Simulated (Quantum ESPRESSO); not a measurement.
# What a tighter setting buys: ecutwfc, TeO₂ (P1, 12 atoms in the cell)

Cell: a = 5.8557 Å, b = 3.5776 Å, c = 8.0240 Å, α = 90.00°, β = 90.00°, γ = 90.00°.

Method: PBEsol, GBRV 1.5 ultrasoft (PBESOL) pseudopotentials (plane waves; Quantum ESPRESSO 7.5).

Base settings: ecutwfc = 40 Ry; ecutrho = 200 Ry; occupations = smearing; smearing = gaussian; degauss = 0.00147 Ry; potentials = {Te: te_pbesol_v1.uspp.F.UPF, O: o_pbesol_v1.2.uspp.F.UPF}; K_POINTS = automatic 3 5 2 0 0 0; conv_thr = 1e-10 Ry; mixing_beta = 0.5.

Misses are taken against the tightest run, 80 Ry (ecutrho: 200 Ry → 400 Ry), which need not be fully converged itself. The energy is the free energy per atom.

The count of work is k-points × plane waves × bands × iterations; it is no time, and leaves out set-up, grids and terms that scale otherwise. Core times come from one kind of shared machine and are given to one figure; runs under 30 s give none.

The starting cell comes from a database of computed structures (which also holds hypothetical and non-ambient phases and stackings), without a prior relaxation at this level. Its atoms were displaced at random from the sites of space group no. 62. In the base run, forces exceed 1 eV/Å.

The runs (ecutwfc): 16 Ry (ecutrho: 200 Ry → 80 Ry) | 20 Ry (ecutrho: 200 Ry → 100 Ry) | 24 Ry (ecutrho: 200 Ry → 120 Ry) | 28 Ry (ecutrho: 200 Ry → 140 Ry) | 32 Ry (ecutrho: 200 Ry → 160 Ry) | 36 Ry (ecutrho: 200 Ry → 180 Ry) | 40 Ry | 46 Ry (ecutrho: 200 Ry → 230 Ry) | 52 Ry (ecutrho: 200 Ry → 260 Ry) | 60 Ry (ecutrho: 200 Ry → 300 Ry) | 70 Ry (ecutrho: 200 Ry → 350 Ry) | 80 Ry (ecutrho: 200 Ry → 400 Ry).

**Question.** Which is the coarsest setting among those run that, with all tighter ones, holds the energy within 20 meV/atom of the reference, and what does it save?

**Answer.** 36 Ry (ecutrho: 200 Ry → 180 Ry), off by 12 meV/atom; it needs 0.30 of the reference's count of work and about 0.2 of the reference's time.

**Question.** Which is the coarsest setting among those run that, with all tighter ones, holds the energy within 10 meV/atom of the reference, and what does it save?

**Answer.** 40 Ry, off by 8.1 meV/atom; it needs 0.35 of the reference's count of work and about 0.3 of the reference's time.

**Question.** What does the step from 20 Ry (ecutrho: 200 Ry → 100 Ry) to 52 Ry (ecutrho: 200 Ry → 260 Ry) buy?

**Answer.** It takes the miss in the energy from 2000 to 3.9 meV/atom, for 4.2 times the count of work and roughly 4 times the time.

```tsv
ecutwfc	energy less reference (meV/atom)	pressure less reference (GPa)	largest difference in the force on any atom (eV/Å)	count of work / reference	core time / reference (rough)
16 Ry (ecutrho: 200 Ry → 80 Ry)	5720.95	-167.26	1.407	0.085	0.07
20 Ry (ecutrho: 200 Ry → 100 Ry)	2010.38	-82.44	0.544	0.13	0.10
24 Ry (ecutrho: 200 Ry → 120 Ry)	651.84	-35.41	0.245	0.16	0.1
28 Ry (ecutrho: 200 Ry → 140 Ry)	179.01	-12.71	0.084	0.21	0.1
32 Ry (ecutrho: 200 Ry → 160 Ry)	43.34	-3.67	0.025	0.25	0.2
36 Ry (ecutrho: 200 Ry → 180 Ry)	12.36	-0.63	0.015	0.30	0.2
40 Ry	8.07	0.08	0.012	0.35	0.3
46 Ry (ecutrho: 200 Ry → 230 Ry)	6.90	-0.02	0.009	0.44	0.3
52 Ry (ecutrho: 200 Ry → 260 Ry)	3.94	-0.09	0.005	0.53	0.4
60 Ry (ecutrho: 200 Ry → 300 Ry)	1.36	0.03	0.002	0.65	0.5
70 Ry (ecutrho: 200 Ry → 350 Ry)	0.87	0.08	0.001	0.82	0.6
80 Ry (ecutrho: 200 Ry → 400 Ry)	0.00	0.00	0.000	1.0	1
```
